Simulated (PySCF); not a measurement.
Gas-phase reaction: 3 Ga(CH₃)₂NH₂ + 2 C₃H₆ (propylene) = 3 Ga(CH₃)₃ + 3 CH₂NH

Method: PySCF energies plus ideal-gas RRHO corrections (1 bar). † marks an energy on the PBE0/def2-TZVP geometry and frequencies; other levels use their own. MP2 freezes the core. 6-31G* has spherical d functions here. All species are closed-shell singlets. B3LYP is the form with VWN-RPA correlation. Ga: all electrons, no relativistic terms. Ga(CH₃)₂NH₂, CH₂NH: computed as isolated molecules; such fragments, hydroxides, amides, oligomers or adducts are transient or little studied in the gas. MP2 isn't extrapolated to the basis-set limit.

```csv
level,"ΔH°(298 K), kJ"
B3LYP/6-31G*,(withheld)
BLYP/def2-TZVP†,290
HF/6-31G*,276
HF/def2-TZVP†,314
M06-2X/def2-TZVP†,356
MP2/def2-TZVPP†,(withheld)
PBE/def2-SVP,329
PBE0/def2-QZVP†,(withheld)
LDA/def2-TZVP†,399
ωB97X-V/def2-TZVP†,(withheld)
```

Question: What belongs in the gaps?

Answer: 
- B3LYP/6-31G*, ΔH°(298 K), kJ: 283
- MP2/def2-TZVPP†, ΔH°(298 K), kJ: 352
- PBE0/def2-QZVP†, ΔH°(298 K), kJ: 344
- ωB97X-V/def2-TZVP†, ΔH°(298 K), kJ: 333
